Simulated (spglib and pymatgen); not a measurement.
**SrCd11: a form to analyse**

The cell below is in an arbitrary setting: basis, origin, orientation and order of atoms are not standard.

```
SrCd11
1.0
    9.22805     1.04281     0.87166
    6.54391     9.94538     1.60900
    5.22701     2.64196     7.25966
Cd Sr
22 2
Direct
  0.26779   0.06556   0.71129
  0.06331   0.89931   0.15709
  0.98824   0.39931   0.58202
  0.82199   0.73181   0.91577
  0.39706   0.99049   0.99084
  0.47227   0.64063   0.26549
  0.98824   0.64063   0.58202
  0.82199   0.14063   0.91577
  0.39279   0.31556   0.58629
  0.71359   0.39931   0.50681
  0.54734   0.73181   0.84056
  0.76779   0.06556   0.71129
  0.13852   0.14063   0.43174
  0.14279   0.81556   0.83629
  0.71359   0.99049   0.50681
  0.26779   0.56556   0.21129
  0.26779   0.56556   0.71129
  0.06331   0.49049   0.15709
  0.39706   0.23181   0.99084
  0.47227   0.23181   0.26549
  0.13852   0.89931   0.43174
  0.54734   0.49049   0.84056
  0.89279   0.31556   0.08629
  0.64279   0.81556   0.33629
```

### Question
Reduce this cell to its standard setting and name the space group.

### Answer
Tetragonal, point group 4/mmm, Pearson symbol tI48; the primitive cell holds 24 atoms. Sites, in one of the equivalent choices of origin:

Space group I4₁/amd, origin choice 1 (No. 141); a = 12.0134 Å, b = 12.0134 Å, c = 7.7053 Å, α = 90.00°, β = 90.00°, γ = 90.00°

| atom | site | symmetry | x | y | z |
|---|---|---|---|---|---|
| Sr | 4b | -4m2 | 0.0000 | 0.0000 | 0.5000 |
| Cd | 32i | 1 | 0.2044 | 0.1207 | 0.2001 |
| Cd | 8c | .2/m. | 0.0000 | 0.2500 | 0.1250 |
| Cd | 4a | -4m2 | 0.0000 | 0.0000 | 0.0000 |

Structure: Materials Project mp-569954, relaxed with DFT. By spglib and pymatgen, symprec 0.01 Å.
